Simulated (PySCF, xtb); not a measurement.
Si(F)2(Br)(Me) (CH3BrF2Si), SMILES Br[Si](C)(F)F.

Harmonic wavenumbers (cm⁻¹) from GFN2-xTB run with xtb at its own minimum, in rising order: 75, 131, 146, 193, 206, 251, 444, 753, 818, 839, 896, 907, 1387, 1457, 1460, 3034, 3036, 3043.

What does PBE-D3(BJ)/def2-SVP in PySCF give at its own minimum? (The exact figures need the calculation; the answer reports its results.)

134, 158, 178, 229, 240, 311, 435, 700, 761, 779, 881, 944, 1229, 1371, 1376, 2988, 3093, 3099. Paired by order, the mean absolute difference is 54 cm⁻¹ and the zero-point energies are 27.3 and 27.0 kcal/mol.
